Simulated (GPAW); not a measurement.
## KScS2 (R-3m): refractive index against wavelength

The refractive index of KScS2 (R-3m) along x below the direct gap (2.47 eV on the mesh) is read from one computed spectrum, n = √(Re ε). x, y and z are the Cartesian axes of the input cell.

Cell: a, b, c = 7.567, 7.567, 7.567 Å (primitive vectors), 4 atoms.

Method: GPAW 26.7.0, PBE, RPA, k-mesh 9×9×9, local fields up to 50 eV, Lorentzian half width 0.15 eV.

Launch of the response step: `OMP_NUM_THREADS=1 python df.py`. The run took 17.7 min, its band step included, on 1 thread of Arm Neoverse V1, with other jobs on the host.

```tsv
wavelength (nm)	photon energy E (eV)	n
3000	0.413	2.4081
2000	0.620	2.4198
1550	0.800	?
1310	0.946	2.4495
1064	1.165	2.4787
850	1.459	2.5333
700	1.771	2.6202
```

In the single-oscillator model n² − 1 = E₀E_d/(E₀² − E²), so 1/(n² − 1) = E₀/E_d − E²/(E₀E_d) is linear in E².

Working, on the rows shown:

| x = E² (eV²) | y = 1/(n² − 1) |
| --- | --- |
| 0.170801 | 0.208379 |
| 0.384302 | 0.205955 |
| 0.895757 | 0.199998 |
| 1.35784 | 0.194403 |
| 2.12762 | 0.184583 |
| 3.13716 | 0.17049 |

Means: x̄ = 1.3456, ȳ = 0.19397. Σ(x − x̄)(y − ȳ) = -0.08056, Σ(x − x̄)² = 6.328. Slope = -0.08056 / 6.328 = -0.01273; intercept = ȳ − slope · x̄ = 0.2111. Turned back into n, the line misses the rows shown by at most 0.0044.

Q: Predict the last column of the withheld row from the fit.

A: At x = 0.63984 the line gives y = 0.20295, that is 2.4346. The run gave 2.4344, so the interpolation is off by 0.00019, 0.1 % of the range in the table.

Refitted with all rows, the slope is -0.01273 and the intercept 0.21111. These give E₀ = √(intercept/−slope) = 4.07 eV and E_d = E₀/intercept = 19.3 eV; E₀ is 1.6 times the direct gap. The electronic limit at long wavelengths, without lattice vibrations, is n = √(1 + 1/intercept) = 2.395. Excitons are left out; PBE gaps are as a rule too small. The values come from a sum over the points of one k-mesh and carry its error, which grows as the direct gap shrinks. This version of GPAW has incomplete matrix elements in the optical limit, which can lower ε − 1 by up to a tenth where first-row anions or d states rule.

[Logs are printed without paths, hosts, clocks, repeated set-up lines and the standing remarks that a program may print on its own settings, such as how far it seeks lower states.]
